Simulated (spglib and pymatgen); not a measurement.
```cif
data_Br36K24Mn6
_chemical_formula_sum 'K24 Mn6 Br36'
_space_group_name_H-M_alt 'R-3c :H'
_space_group_IT_number 167
_space_group_name_Hall '-R 3 2"c'
_cell_length_a 12.65078
_cell_length_b 12.65078
_cell_length_c 15.61310
_cell_angle_alpha 90.000
_cell_angle_beta 90.000
_cell_angle_gamma 120.000
loop_
_atom_site_label
_atom_site_type_symbol
_atom_site_symmetry_multiplicity
_atom_site_Wyckoff_symbol
_atom_site_fract_x
_atom_site_fract_y
_atom_site_fract_z
_atom_site_occupancy
K1 K 6 a 0.00000 0.00000 0.25000 1
K2 K 18 e 0.37832 0.37832 0.25000 1
Mn1 Mn 6 b 0.00000 0.00000 0.00000 1
Br1 Br 36 f 0.18929 0.15782 0.10036 1
```

### Question
Treat the ions as point charges K +1, Mn +2, Br -1: what are the Madelung potentials and the lattice sum per formula unit?

### Answer
Ewald energy -55.29 eV per K4MnBr6 (-5335 kJ/mol). Potentials: K (6a) -7.30 V, K (18e) -7.77 V, Mn (6b) -15.28 V, Br (36f) 8.24 V (zero of potential: the cell average). This is the point-charge term alone, without repulsion, polarisation or covalency.

Structure: Materials Project mp-29637, relaxed with DFT. Worked out with spglib and pymatgen to 0.01 Å.
